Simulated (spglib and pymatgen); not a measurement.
## LaScSb in I4/mmm

Space group I4/mmm (No. 139); a = b = 4.555 Å, c = 16.745 Å, α = β = γ = 90.00°

```csv
atom,site,symmetry,x,y,z
La,4e,4mm,0.0000,0.0000,0.1747
Sc,4c,mmm.,0.0000,0.5000,0.0000
Sb,4e,4mm,0.0000,0.0000,0.3763
```

Q: Do the factor-group analysis of the Γ-point phonons.

A: Point group 4/mmm, 6 atoms in the primitive cell, 18 modes. Γ = 2A1g + 2Eg + 3A2u + B2u + 4Eu. Acoustic: A2u + Eu. IR active: 2A2u + 3Eu. Raman active: 2A1g + 2Eg. Silent: B2u. (Labels as in phonopy's character tables, standard setting.)

Structure: Materials Project mp-1076970, relaxed with DFT. Analysis: spglib and pymatgen, 0.01 Å.
